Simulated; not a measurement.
Unnamed-code run on WC (P3m1, 2 atoms in the cell): self-consistent single point

Level of theory: LDA (PW92), PAW files made with PBE (plane waves; the unnamed code).

Input:

Input for the unnamed code:
```yaml
crystal:
  lattice:
    - [1.46227500, -2.53273500, 0.00000000]
    - [1.46227500, 2.53273500, 0.00000000]
    - [0.00000000, 0.00000000, 2.85420000]
  atoms:
    - { symbol: W, position: [0.00000000, 0.00000000, 0.01751800] }
    - { symbol: C, position: [0.33333300, 0.66666700, 0.50000000] }
basis:
  ecutwfc: 420.0
kpoints:
  mp_grid:
    grid: [13, 13, 12]
hamiltonian:
  xc: lda
  pseudopotentials:
    paw: { folder: ./paw }
    kind: paw
scf:
  occupations:
    method: gaussian
    width: 0.1
output:
  forces: true
  eigenvalues: true
  stress: true
```

Log, with long lists cut:

```
WARN the atoms were moved onto the symmetric positions of the space group found under crystal.symmetry.tolerance 1.0e-5 (fractional …
WARN dft: RAYON_NUM_THREADS=1 ignored (pool sized by the plan → 1); use --threads N
Pseudopotentials: kind: paw
Pseudopotential: W, paw, valence charge 14
Pseudopotential: C, paw, valence charge 4
Crystal: 2 atoms, lattice volume = 21.141 Å³
Basis set: ecut = 420 eV, 405 PW (Γ)
Bands: 13, of which v1, the nominal top of the filled ones, is band 9 counted from 1 (8 counted from 0)
Symmetry: 6 space group operations
Space group: P3m1 (ITA 156), of the structure as read, at distance tolerance 2.8e-5 Å
k-points: 217 of 2028 (time reversal used)
PAW frozen core: W, regenerated for the run's functional, and the local potential with it
PAW frozen core: C, regenerated for the run's functional, and the local potential with it
Initial density: superposition of atomic densities (chi_scale 0.1, normalization cell, long waves kept (reshape's long-wave potential 0.00 eV rms))
Initial wavefunctions: pseudopotential atomic-orbital guess
Eigensolver: davidson
Functional: x = slater, c = lda
SCF iter   1: F=—  HF=-10375.345670 eV  |F-HF|=—  |Δ(HF+E_count)|=         —  Δρ=1.30e-1  dr2=4.88e0  ethr=3.10e-3  ⟨swp⟩=5.0  Hψ=13534  notcnv=0
all-band conjugate gradients solve this SCF's bands
preconditioner: auto → none
SCF iter   2: F=—  HF=-10374.744963 eV  |F-HF|=—  |Δ(HF+E_count)|=   6.01e-1  Δρ=9.13e-2  dr2=2.49e0  ethr=3.10e-3  ⟨swp⟩=2.0  Hψ=5416  notcnv=0
SCF iter   3: F=—  HF=-10374.119846 eV  |F-HF|=—  |Δ(HF+E_count)|=   6.25e-1  Δρ=7.50e-3  dr2=1.14e-2  ethr=3.10e-3  ⟨swp⟩=2.2  Hψ=4837  notcnv=0
SCF iter   4: F=—  HF=-10374.118901 eV  |F-HF|=—  |Δ(HF+E_count)|=   9.45e-4  Δρ=1.09e-3  dr2=1.26e-4  ethr=6.32e-5  ⟨swp⟩=1.0  Hψ=4542  notcnv=0
SCF iter   5: F=—  HF=-10374.118957 eV  |F-HF|=—  |Δ(HF+E_count)|=   5.59e-5  Δρ=1.84e-4  dr2=5.49e-6  ethr=7.02e-7  ⟨swp⟩=2.3  Hψ=4315  notcnv=0
SCF iter   6: F=—  HF=-10374.118954 eV  |F-HF|=—  |Δ(HF+E_count)|=   2.25e-6  Δρ=4.82e-5  dr2=4.56e-7  ethr=3.05e-8  ⟨swp⟩=2.1  Hψ=4299  notcnv=0
SCF iter   7: F=-10374.118954 eV  HF=-10374.118954 eV  |F-HF|=1.91e-9  |Δ(HF+E_count)|=   1.53e-7  Δρ=9.35e-6  dr2=6.76e-9  ethr=5.56e-10  ⟨swp⟩=5.3  Hψ=12926  notcnv=0
SCF 1 converged in 7 iterations: F = -10374.118954 eV  dr2 = 6.76e-9
SCF converged after 7 iterations
Free energy (F): -10374.118954 eV
Harris-Foulkes:  -10374.118954 eV  (|F-HF|=1.91e-9)
Internal energy: -10374.117184 eV  (E = F + TS)
E sigma→0 (E₀):  -10374.118069 eV
Entropy (-TS):   -0.001771 eV (-0.885 meV/atom)
Fermi energy:    19.680135 eV
--- Per-component energies (eV) ---
  E_band       = -73.609022
  E_kinetic    = 508.119617
  E_local      = -623.569363  (includes V_loc(G=0)·N_el)
  E_nonlocal   = 3.827490
  E_hartree    = 251.625451
  E_xc         = -313.211226
  E_vxc        = -290.103517  (∫ρ·V_xc dr)
  E_paw        = -8416.379044  (= ΣΔE_a)
  E_vpaw       = -175.133726  (= ΣTr[D̂ρ^β])
  E_aug_tail   = 0.000165  (compensation charges beyond the density's cutoff)
  E_ewald      = -1784.876356
  E_core_change = 0.346082  (= ΣΔE_core)
  E_smearing   = -0.001771  (= −TS)
  E_closure    = 0.000000  (closes the sum)
  Σ components = -10374.118954   (vs F -10374.118954, Δ=0.00e0)
--- Forces (eV/Å), atoms counted from 1 ---
  atom   1  W      0.00000000    -0.00000000    -0.60691072
  atom   2  C      0.00000000    -0.00000000     0.60686082
  max |Σ_I F_I| component: 4.99e-5 eV/Å
--- Stress (GPa, compression-positive) ---
      -15.027710       0.000000       0.000000
       -0.000000     -15.027710      -0.000000
        0.000000      -0.000000     -18.276689
  P = ⅓ Tr σ = -16.1107 GPa (-161.107 kbar)
  The stress holds the Pulay correction. Without it, at fixed plane waves, as pw.x and ABINIT print it: P = -16.3463 GPa
--- Band table (eV; the first three rows and the last of 217) ---
  k-point 0: bands = ["-54.2812", "-18.2602", "-18.1631", "-18.1631", "5.5103", "15.4325", "16.3942", "16.3942", "19.8242", "22.7556", "22.7556", "25.1975", "25.1975"]
  k-point 1: bands = ["-54.2787", "-18.3094", "-18.1589", "-18.1589", "5.6766", "15.3482", "16.4691", "16.4691", "19.7997", "22.2170", "22.2170", "25.5033", "25.5033"]
  k-point 2: bands = ["-54.2718", "-18.4421", "-18.1473", "-18.1473", "6.1558", "14.9673", "16.6834", "16.6834", "19.9647", "21.2168", "21.2168", "25.7557", "25.7557"]
  k-point 216: bands = ["-54.1847", "-18.7819", "-18.6626", "-18.5443", "8.9920", "12.7098", "14.3390", "18.0580", "18.9854", "24.0295", "25.8349", "26.8143", "28.6183"]
```

The run converged in 7 iterations.

The starting cell has typed, rounded lattice constants, without a prior relaxation at this level. Its lattice was rescaled by up to half a per cent. One atom was moved a little off its site on purpose. Spin-orbit coupling is off. Spin polarisation is off. With a pressure of about -16 GPa the cell is away from its equilibrium volume at this level. The unnamed code's pressure includes its estimate of the finite-basis (Pulay) stress.
